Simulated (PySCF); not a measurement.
Gas-phase reaction: 2 H₂CSiH₂ + C₅H₈ (cyclic) = 2 (CH₃)₂Si + C₃H₄ (allene)

Energies from PySCF, thermal terms from the rigid-rotor harmonic-oscillator model, ideal gas at 1 bar. † marks an energy on the PBE0/def2-TZVP geometry and frequencies; other levels use their own. MP2 freezes the core. 6-31G* has spherical d functions here. All species are closed-shell singlets. No R ln 2 is added for the mirror-image form of (CH₃)₂Si. H₂CSiH₂, (CH₃)₂Si: computed as isolated molecules; such fragments, hydroxides, amides, oligomers or adducts are transient or little studied in the gas. MP2 isn't extrapolated to the basis-set limit; its ΔH°(298 K) is 102.0 kJ in def2-SVP and 84.1 kJ in def2-TZVPP. The harmonic model lacks anharmonicity and excited electronic states, which grow with temperature; levels with a mode under 35 cm⁻¹ are left out. Internal rotation in (CH₃)₂Si is treated as a harmonic vibration of one conformer, which makes the entropy rough.

ΔH° and ΔS° at 298 K: HF/6-31G* 18 kJ, 70 J/K; M06-2X/def2-TZVP† 26 kJ, 57 J/K; MP2/def2-SVP† 102 kJ, 57 J/K; MP2/def2-TZVPP† 84 kJ, 57 J/K; r2SCAN/def2-TZVP† 66 kJ, 57 J/K; ωB97M-V/def2-TZVP† 36 kJ, 57 J/K.

Problem. With the heat capacities included, give log10 K (1 bar) at 600, 1400, 1600, 2000, 2500 K from HF/6-31G*, M06-2X/def2-TZVP†, MP2/def2-SVP†, MP2/def2-TZVPP†, r2SCAN/def2-TZVP†, ωB97M-V/def2-TZVP†.

Solution. 
| T (K) | HF/6-31G* | M06-2X/def2-TZVP† | MP2/def2-SVP† | MP2/def2-TZVPP† | r2SCAN/def2-TZVP† | ωB97M-V/def2-TZVP† |
|---|---|---|---|---|---|---|
| 600 | 2.4 | 0.9 | -5.7 | -4.1 | -2.6 | 0.0 |
| 1400 | 3.5 | 2.5 | -0.3 | 0.3 | 1.0 | 2.1 |
| 1600 | 3.6 | 2.6 | 0.1 | 0.7 | 1.3 | 2.3 |
| 2000 | 3.8 | 2.8 | 0.8 | 1.3 | 1.8 | 2.5 |
| 2500 | 3.9 | 3.0 | 1.4 | 1.7 | 2.1 | 2.7 |
